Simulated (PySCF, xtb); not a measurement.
C5H7N, SMILES CC/C=C\C#N.

GFN2-xTB run with xtb at its own geometry gives an orbital gap of 4.06 eV and a dipole moment of 4.08 D.

Geometry optimised at B3LYP-D3(BJ)/def2-SVP. The values are those of a single conformer.

Task: What does PBE0/def2-TZVP (PySCF) give? (The exact figures need the calculation; the answer reports its results.)

Result: gap 6.50 eV (levels -7.92 and -1.42 eV), dipole 4.33 D.
